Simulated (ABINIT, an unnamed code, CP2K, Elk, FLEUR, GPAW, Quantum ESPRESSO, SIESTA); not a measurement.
## One structure in several programs: CuCl (F-43m, 2 atoms in the cell)

Self-consistent single point.

```xyz
2
Lattice="0.0000 2.7050 2.7050 2.7050 0.0000 2.7050 2.7050 2.7050 0.0000" Properties=species:S:1:pos:R:3 pbc="T T T"
Cu     0.0000     0.0000     0.0000
Cl     1.3525     1.3525     1.3525
```

All programs got the same cell, k-point mesh and kind of occupations (in the unnamed code's words: kpoints.mp_grid.grid = 9 9 9; scf.occupations.method = fermi_dirac; scf.occupations.width = 0.05 eV); potentials, basis and cutoffs are each program's usual ones.

```
code                                                                                                                                model  pressure (GPa)  gap on the mesh (eV)  k-points         cutoff
----------------  -----------------------------------------------------------------------------------------------------------------------  --------------  --------------------  --------  -------------
Elk                                                          PBE, all-electron FP-LAPW, Elk's shipped species files, default APW+lo basis               –                 0.521        55        default
Quantum ESPRESSO                                                          PBE, PseudoDojo standard norm-conserving (PBE) pseudopotentials            0.39                 0.531        35          95 Ry
unnamed                                                                                                            PBE, default PAW files            0.33                 0.541        35        default
FLEUR                                                                        PBE, all-electron FLAPW (FLEUR), scalar-relativistic valence               –                 0.539        55  Kmax 4 1/bohr
SIESTA            GGA PBE, numerical atomic orbitals DZP, PseudoDojo PBE standard norm-conserving potentials (rewritten from UPF to PSML)            1.33                 1.182       365    grid 400 Ry
CP2K                                                              PBE, GPW, DZVP-MOLOPT-SR-GTH basis, GTH-PBE potentials (GTH_POTENTIALS)            1.38                 0.493       365    grid 600 Ry
ABINIT                                                                                                        PBE, PAW (JTH v2.0 PBE PAW)            0.30                 0.532        35          30 Ha
GPAW                                                                                         PBE, GPAW PAW datasets PBE (gpaw-data 1.0.1)            0.82                 0.540        35         850 eV
```

A dash marks a value that a program does not give, or that is left out as unsure.

Gaps are read on the mesh.

The spread over the programs that give each value: pressure within 1.08 GPa; gap on the mesh within 0.689 eV.

The starting cell has typed, rounded lattice constants, without a prior relaxation at this level.

**Question.** Why do the programs differ, and what cannot be compared?

**Answer.** Differences of this kind can come from the potentials, where these differ, and from what each basis and cutoff leave unconverged. The valence holds different numbers of electrons (Quantum ESPRESSO 26, the unnamed code 26, FLEUR 18, SIESTA 26, CP2K 18, ABINIT 26, GPAW 18). The zero of total energies and Fermi levels follows the potentials and each program's conventions, so they are not compared here. SIESTA and CP2K use small atom-centred bases, whose incompleteness enters pressures, forces and empty levels differently from a plane-wave cutoff. Elk and FLEUR treat all electrons, but the usual bases taken here (sphere radii, linearisation, local orbitals, empty states) were not tested for convergence, so the values are no reference for the others. The unnamed code's pressure is given at a fixed set of plane waves, as the other plane-wave codes print theirs; with its correction for the finite basis it is 0.39 GPa. The programs reduce the same mesh by symmetry to different extents, which changes the work and not the result. In the pressure, CP2K (by 1.01) lies more than 1 GPa from the median of the plane-wave programs. In the gap, SIESTA (by 0.645) lies more than 0.12 eV from the median of the plane-wave programs.

Keys are those of the unnamed code.
